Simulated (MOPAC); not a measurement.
Input for MOPAC: PM3 on C2H2 (SMILES [C]=C), a point of a bond scan (R = 1.468 Å).

```
PM3 1SCF PRECISE CHARGE=0 THREADS=1
C2H2

C     -0.43460283 1     0.06538918 1     0.17880893 1
C      0.74775427 1    -0.11250512 1    -0.30764904 1
H     -0.65996007 1     1.04742547 1     1.24639015 1
H     -1.27737453 1    -0.51012788 1    -0.19656920 1
```

Output:

```
*******************************************************************************
 **                                                                           **
 **                              MOPAC v23.2.5                                **
 **                                                                           **
 *******************************************************************************
 ** MOPAC's Digital Object Identifier: https://doi.org/10.5281/zenodo.6511958 **
 **                                                                           **
 ** Please cite the open-source release paper for use of this MOPAC version:  **
 ** J. E. Moussa and J. J. P. Stewart (2026)                                  **
 ** MOPAC: An open-source semiempirical molecular orbital program             **
 ** J. Open Source Softw., 11(119), 8025, https://doi.org/10.21105/joss.08025 **
 *******************************************************************************

                              PM3 CALCULATION RESULTS

 *******************************************************************************
 *  PM3        - The PM3 Hamiltonian to be used
 *
 *
 *
 *                 CHARGE ON SYSTEM = 0
 *
 *
 *
 *  PRECISE    - TIGHTER CRITERIA TO BE USED
 *  1SCF       - DO 1 SCF AND THEN STOP
 *  THREADS=1  - MULTI-THREADING NOT USED
 *  T=         - A TIME OF 172800.0 SECONDS REQUESTED
 *  DUMP=N     - RESTART FILE WRITTEN EVERY 7200.0 SECONDS REQUESTED
 *******************************************************************************
PM3 1SCF PRECISE CHARGE=0 THREADS=1
 C2H2

   ATOM   CHEMICAL          X               Y               Z
  NUMBER   SYMBOL      (ANGSTROMS)     (ANGSTROMS)     (ANGSTROMS)

     1       C         -0.43460283  *   0.06538918  *   0.17880893  *
     2       C          0.74775427  *  -0.11250512  *  -0.30764904  *
     3       H         -0.65996007  *   1.04742547  *   1.24639015  *
     4       H         -1.27737453  *  -0.51012788  *  -0.19656920  *



          CARTESIAN COORDINATES

    NO.       ATOM           X           Y           Z

     1         C         -0.4346      0.0654      0.1788
     2         C          0.7478     -0.1125     -0.3076
     3         H         -0.6600      1.0474      1.2464
     4         H         -1.2774     -0.5101     -0.1966

  H: (PM3): J. J. P. STEWART, J. COMP. CHEM. 10, 209 (1989).
  C: (PM3): J. J. P. STEWART, J. COMP. CHEM. 10, 209 (1989).

           Empirical Formula: C2 H2  =     4 atoms



      MOLECULAR POINT GROUP   :   Cs


      RHF CALCULATION, NO. OF DOUBLY OCCUPIED LEVELS = 5


 -------------------------------------------------------------------------------
 PM3 1SCF PRECISE CHARGE=0 THREADS=1
 C2H2



     1SCF WAS SPECIFIED, SO BFGS WAS NOT USED
     SCF FIELD WAS ACHIEVED


                              PM3 CALCULATION
                                                       MOPAC v23.2.5 Linux




          FINAL HEAT OF FORMATION =        138.81811 KCAL/MOL =     580.81496 KJ/MOL


          COSMO AREA              =         71.00 SQUARE ANGSTROMS
          COSMO VOLUME            =         52.87 CUBIC ANGSTROMS

          IONIZATION POTENTIAL    =         10.796059 EV
          HOMO LUMO ENERGIES (EV) =        -10.796 -0.853
          NO. OF FILLED LEVELS    =          5
          MOLECULAR WEIGHT        =         26.0378         POINT GROUP:  Cs

          MOLECULAR DIMENSIONS (Angstroms)

            Atom       Atom       Distance
            H     3    C     2     2.39628
            C     2    H     4     1.76870
            C     1    H     3     0.00000


          SCF CALCULATIONS        =          1





   ATOM   CHEMICAL          X               Y               Z
  NUMBER   SYMBOL      (ANGSTROMS)     (ANGSTROMS)     (ANGSTROMS)

     1       C         -0.43460283  *   0.06538918  *   0.17880893  *
     2       C          0.74775427  *  -0.11250512  *  -0.30764904  *
     3       H         -0.65996007  *   1.04742547  *   1.24639015  *
     4       H         -1.27737453  *  -0.51012788  *  -0.19656920  *

                             CARTESIAN COORDINATES

   1    C       -0.434602830     0.065389180     0.178808930
   2    C        0.747754270    -0.112505120    -0.307649040
   3    H       -0.659960070     1.047425470     1.246390150
   4    H       -1.277374530    -0.510127880    -0.196569200


           Empirical Formula: C2 H2  =     4 atoms



      MOLECULAR POINT GROUP   :   Cs


                  EIGENVALUES
 -30.57066 -17.48014 -14.26330 -11.13622 -10.79606  -0.85303   1.49694   1.80353
   4.01220   5.31279


              NET ATOMIC CHARGES AND DIPOLE CONTRIBUTIONS

  ATOM NO.   TYPE          CHARGE      No. of ELECS.   s-Pop       p-Pop
    1          C          -0.549021        4.5490     1.27692     3.27210
    2          C           0.160548        3.8395     1.80162     2.03783
    3          H           0.211462        0.7885     0.78854
    4          H           0.177011        0.8230     0.82299
 DIPOLE           X         Y         Z       TOTAL
 POINT-CHG.    -0.034     0.371     0.390     0.539
 HYBRID        -1.666     0.196     0.629     1.791
 SUM           -1.700     0.567     1.019     2.061


          ATOMIC ORBITAL ELECTRON POPULATIONS

     Atom    s        px        py        pz
    1  C   1.27692   1.06249   1.10668   1.10294
    2  C   1.80162   0.93398   0.50546   0.59839
    3  H   0.78854
    4  H   0.82299

 **********************
 *                    *
 * JOB ENDED NORMALLY *
 *                    *
 **********************




 == MOPAC DONE ==
```

The run finished.

Cost: around 0.03 core-seconds (rough).
